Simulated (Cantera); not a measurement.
Cantera run:

```python
import numpy as np
import cantera as ct

gas_names = """
    N Li N2 HF H LiF
""".split()
cond_names = """
    Li3N(s) Li(cr) Li(L)
""".split()


# ... load() reads the species with a 1 bar reference pressure and builds the phases ...
species = {s.name: s for s in load("nasa_gas.yaml", gas_names) + load("nasa_condensed.yaml", cond_names)}
# Each term lists the table entries of one substance; the one whose range holds T is used.
reactions = {
    'N(g) + 3 Li(g) = Li3N':
        [(-1, ['N']), (-3, ['Li']), (1, ['Li3N(s)'])],
    'N2(g) + 6 Li(g) = 2 Li3N':
        [(-1, ['N2']), (-6, ['Li']), (2, ['Li3N(s)'])],
    'Li + HF(g) = H(g) + LiF(g)':
        [(-1, ['Li(cr)', 'Li(L)']), (-1, ['HF']), (1, ['H']), (1, ['LiF'])],
}


def pick(names, T):
    return next(species[n] for n in names if species[n].thermo.min_temp <= T <= species[n].thermo.max_temp)


results = []
for label, terms in reactions.items():
    print(label)
    print("     T/K   dH/kJ  dS/(J/K)   dG/kJ   log10 K")
    for T in [300, 748, 798, 848, 898, 948, 998]:
        used = [(nu, pick(names, T)) for nu, names in terms]
        dH = sum(nu * s.thermo.h(T) for nu, s in used) / 1e6
        dS = sum(nu * s.thermo.s(T) for nu, s in used) / 1e3
        dG = dH - T * dS / 1e3
        logK = -dG * 1e6 / (ct.gas_constant * T * np.log(10))
        results.append((label, T, dH, dS, dG, logK, [s.name for _, s in used]))
        print(f"{T:8g} {dH:8.1f} {dS:8.1f} {dG:8.1f} {logK:8.2f}")
```

It prints:

```
N(g) + 3 Li(g) = Li3N
     T/K   dH/kJ  dS/(J/K)   dG/kJ   log10 K
     300  -1115.1   -507.0   -963.0   167.67
     748  -1108.1   -495.7   -737.3    51.49
     798  -1106.2   -493.2   -712.6    46.64
     848  -1104.0   -490.6   -688.0    42.38
     898  -1101.6   -487.8   -663.5    38.60
     948  -1099.0   -485.0   -639.2    35.22
     998  -1096.2   -482.2   -615.0    32.19
N2(g) + 6 Li(g) = 2 Li3N
     T/K   dH/kJ  dS/(J/K)   dG/kJ   log10 K
     300  -1284.9   -899.0  -1015.2   176.76
     748  -1265.6   -865.5   -618.2    43.17
     798  -1261.2   -859.8   -575.0    37.64
     848  -1256.3   -853.9   -532.2    32.78
     898  -1251.1   -847.9   -489.7    28.48
     948  -1245.5   -841.8   -447.4    24.65
     998  -1239.4   -835.7   -405.5    21.22
Li + HF(g) = H(g) + LiF(g)
     T/K   dH/kJ  dS/(J/K)   dG/kJ   log10 K
     300    149.8    112.1    116.1   -20.22
     748    145.4    102.8     68.6    -4.79
     798    145.3    102.7     63.4    -4.15
     848    145.3    102.6     58.3    -3.59
     898    145.2    102.5     53.2    -3.09
     948    145.1    102.4     48.0    -2.65
     998    145.1    102.4     42.9    -2.25
```

Source: NASA polynomial tables (part measured, part estimated), evaluated in Cantera. Condensed species are held in their standard states even where they would react or evaporate.
